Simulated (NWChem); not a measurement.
|  | SMILES | formula | geometry optimised at |
|---|---|---|---|
| A | OB(C(=C)F)O | C2H4BFO2 | PBE0/def2-SVP |
| B | O[Si@H](F)[SiH3] | Si2H5OF | PBE0/def2-SVP |
| C | C(F)[Si](Cl)(F)F | CH2ClF3Si | PBE0/def2-SVP |
| D | CO[Si@H](N)F | CH6FNOSi | B3LYP/6-31G* (spherical d) |

**Question.** Rank by dipole moment, lowest first, as NWChem gives it at PBE/6-31G*. Flexible species stand in one conformer each, which need not be the lowest.

**Answer.** A (0.66 D), B (1.53 D), C (1.86 D), D (2.43 D)
